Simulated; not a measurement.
CdO: cubic, a = 5.0746 Å, b = 5.0746 Å, c = 5.0746 Å, α = 90.00°, β = 90.00°, γ = 90.00°.

**Question.** Compute d for (122) and (311) and their interplanar angle.

**Answer.** d(122) = 1.692 Å, d(311) = 1.530 Å, angle between normals 45.3°; both lie in the zone [0 1 -1].

**Question.** Compute d for (312) and (310) and their interplanar angle.

**Answer.** d(312) = 1.356 Å, d(310) = 1.605 Å, angle between normals 32.3°; both lie in the zone [-1 3 0].

**Question.** Give the spacings of the planes (-1 0 1) and (-1 1 0) and the angle between them.

**Answer.** d(-1 0 1) = 3.588 Å, d(-1 1 0) = 3.588 Å, angle between normals 60.0°; both lie in the zone [-1 -1 -1].

Relaxed structure: HSE06, not spin-polarised, no dispersion term. These elements were put into this structure type; it need not be a real phase. By spglib and pymatgen, symprec 0.01 Å.
